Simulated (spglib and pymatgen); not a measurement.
The cell below is in an arbitrary setting: basis, origin, orientation and order of atoms are not standard.

```
CELL_PARAMETERS angstrom
     -3.25984     0.21839    -6.85099
     -0.49271     6.07319     8.83708
      0.05709    12.32639     4.57029
ATOMIC_POSITIONS crystal
  Ag 0.43185 0.72569 0.74002
  Cl 0.43185 0.46914 0.74002
  Cl 0.94495 0.98224 0.74002
  Cl 0.91875 0.46914 0.74002
  Cl 0.94495 0.49534 0.22692
  Cl 0.43185 0.98224 0.74002
  Cl 0.91875 0.95604 0.25312
  Er 0.43185 0.22569 0.74002
  Rb 0.43185 0.97569 0.24002
  Rb 0.43185 0.47569 0.24002
```

Question: Determine the space group and list the independent atoms.

Answer: Cubic, point group m-3m, Pearson symbol cF40; the primitive cell holds 10 atoms. Sites, in one of the equivalent choices of origin:

Space group Fm-3m (No. 225); a = b = c = 10.7341 Å, α = β = γ = 90.00°

| atom | site | symmetry | x | y | z |
|---|---|---|---|---|---|
| Rb | 8c | -43m | 0.2500 | 0.2500 | 0.2500 |
| Er | 4a | m-3m | 0.0000 | 0.0000 | 0.0000 |
| Ag | 4b | m-3m | 0.5000 | 0.5000 | 0.5000 |
| Cl | 24e | 4m.m | 0.0000 | 0.0000 | 0.2434 |

Coordinates from mp-1111636 of the Materials Project (computed, not measured). Worked out with spglib and pymatgen to 0.01 Å.
